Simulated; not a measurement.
Habitual settings against a tight run: Ag3AuS2 (P1, 6 atoms in the cell)

Self-consistent single point.

```yaml
crystal:
  lattice:
    - [3.95555, 2.28374, 2.80858]
    - [-3.95555, 2.28374, 2.80858]
    - [0.00000, -4.56748, 2.80858]
  atoms:
    - { symbol: Ag, position: [0.02112, 0.50055, 0.00379] }
    - { symbol: Ag, position: [0.99995, 0.99764, 0.48686] }
    - { symbol: Ag, position: [0.48567, 0.00381, 0.00118] }
    - { symbol: S, position: [0.76946, 0.76697, 0.77788] }
    - { symbol: S, position: [0.21977, 0.23003, 0.22732] }
    - { symbol: Au, position: [0.50403, 0.50100, 0.50297] }
```

Method: PBEsol, harder PAW files (source: dft) made with PBE (plane waves).

Base settings: basis.ecutwfc = 615 eV; kpoints.mp_grid.grid = 5 5 5; hamiltonian.xc = pbesol; hamiltonian.pseudopotentials = {kind: paw, source: dft}; scf.occupations.method = fixed.

Tight run (finer mesh or higher cutoff; not a proven limit): basis.ecutwfc: 615 eV → 865 eV; kpoints.mp_grid.grid: 5 5 5 → 7 7 7; scf.convergence.dr2_threshold: default (1e-07 eV) → 1e-09 eV. It gave top of the valence band (on the code's own zero) 8.10 eV; gap on the k-point mesh 1.57 eV; pressure -1.57 GPa; largest force (vector length) 1.186 eV/Å.

Quick runs, as changes from the base:
- A: the base itself
- B: basis.ecutwfc: 615 eV → 310 eV; kpoints.mp_grid.grid: 5 5 5 → 4 4 4
- C: kpoints.mp_grid.grid: 5 5 5 → 4 4 4; hamiltonian.xc: pbesol → lda; scf.convergence.dr2_threshold: default (1e-07 eV) → 0.001 eV [LDA (PW92)]
- D: basis.ecutwfc: 615 eV → 495 eV; kpoints.mp_grid.grid: 5 5 5 → 2 2 2; hamiltonian.xc: pbesol → lda; scf.occupations.method: fixed → methfessel_paxton; scf.occupations.width: default → 0.136 eV; scf.convergence.dr2_threshold: default (1e-07 eV) → 0.001 eV [LDA (PW92)]
- E: basis.ecutwfc: 615 eV → 370 eV; kpoints.mp_grid.grid: 5 5 5 → 1 1 1; scf.occupations.method: fixed → methfessel_paxton; scf.occupations.width: default → 0.272 eV; scf.convergence.dr2_threshold: default (1e-07 eV) → 0.0001 eV

Dashes: time of B, D, E, under 30 s; energy of C, D, another energy zero; gap of E, left out as unsure on this mesh or at this smearing.

Gaps are read on each run's own mesh, which may miss the band edges.

† marks runs with another functional, U, potentials or spin treatment: their distance from the tight run is not a convergence error alone.

The count of work is k-points × plane waves × bands × iterations; it is no time. Core times come from one kind of shared machine and are given to one figure; runs under 30 s give none.

Pressures in the table are the program's without its Pulay estimate, at a fixed set of plane waves; the tight run's value above holds the estimate.

The starting cell comes from a database of computed structures (which also holds hypothetical and non-ambient phases and stackings), without a prior relaxation at this level. Its atoms were displaced at random from the sites of space group no. 166. Spin-orbit coupling is off. In the base run, forces exceed 1 eV/Å. The cutoff lies below the one recommended for these files.

```tsv
run	energy less tight (meV/atom)	pressure less tight (GPa)	largest miss in a force vector (eV/Å)	gap on the mesh less tight (eV)	count of work / tight	core time / tight (rough)
A	0.5	0.00	0.001	0.000	0.19	0.2
B	1267.5	-46.83	0.026	0.040	0.038	–
C†	–	-2.27	0.077	-0.037	0.068	0.09
D†	–	-1.83	0.041	-0.042	0.011	–
E	756.7	-4.22	0.252	–	0.0011	–
```

Among the runs at the tight run's level, the energy misses run from 0.5 to 1267.5 meV/atom.

Left out of this page: 1 run of the series outside the window shown, repeating another row's setting, or not comparable.

Keys are those of the program.
